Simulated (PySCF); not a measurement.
Gas-phase reaction: C₃H₄ (propyne) + 5 HCl = 3 CH₃ + 5 Cl

Energies from PySCF, thermal terms from the rigid-rotor harmonic-oscillator model, ideal gas at 1 bar. The comparison is the NASA 1993 polynomial table, which mixes measured and estimated data. † marks an energy on the PBE0/def2-TZVP geometry and frequencies; other levels use their own. MP2 and CCSD(T) freeze the core. Open shells (unrestricted): CH₃ (multiplicity 2), Cl (multiplicity 2); the rest are closed-shell singlets. Spin-orbit splitting is ignored; it lowers the true energy and changes the entropy of Cl. B3LYP is the form with VWN-RPA correlation. MP2 isn't extrapolated to the basis-set limit. CCSD(T) isn't extrapolated to the basis-set limit.

```csv
level,"ΔH°(298 K), kJ"
table,1324.2
B3LYP/def2-TZVP†,…
BLYP/def2-TZVP†,1256.2
CCSD(T)/def2-SVP†,1187.5
MP2/def2-SVP†,…
MP2/def2-TZVPP†,…
PBE/def2-SVP,1329.2
PBE/def2-TZVP†,…
LDA/def2-TZVP†,1605.3
```

Problem. What belongs in the gaps?

Solution. 
- B3LYP/def2-TZVP†, ΔH°(298 K), kJ: 1237.3
- MP2/def2-SVP†, ΔH°(298 K), kJ: 1249.1
- MP2/def2-TZVPP†, ΔH°(298 K), kJ: 1369.0
- PBE/def2-TZVP†, ΔH°(298 K), kJ: 1342.9
